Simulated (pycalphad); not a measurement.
Source of the numbers: pycalphad with the COST 507 light-alloy database (1999); pressure 1 atm. The database dates from 1999; later assessments differ in places, in temperatures and in the compounds included. Phase fractions are per mole of atoms.

Q: Give the equilibrium state of Zn-40.2Cr (at.%) at 457 °C.

A: CRZN13, fraction 0.644, with 7.1 Cr at.%; BCC_A2, fraction 0.356, with >99.99 Cr at.%.

Q: Give the equilibrium state of Zn-40.2Cr (at.%) at 897 °C.

A: LIQUID, fraction 0.631, with 5.2 Cr at.%; BCC_A2, fraction 0.369, with >99.99 Cr at.%.

Database names, with the compositions (at.%) that they take in these runs: CRZN13: Zn 93 Cr 7. BCC_A2 is bcc.
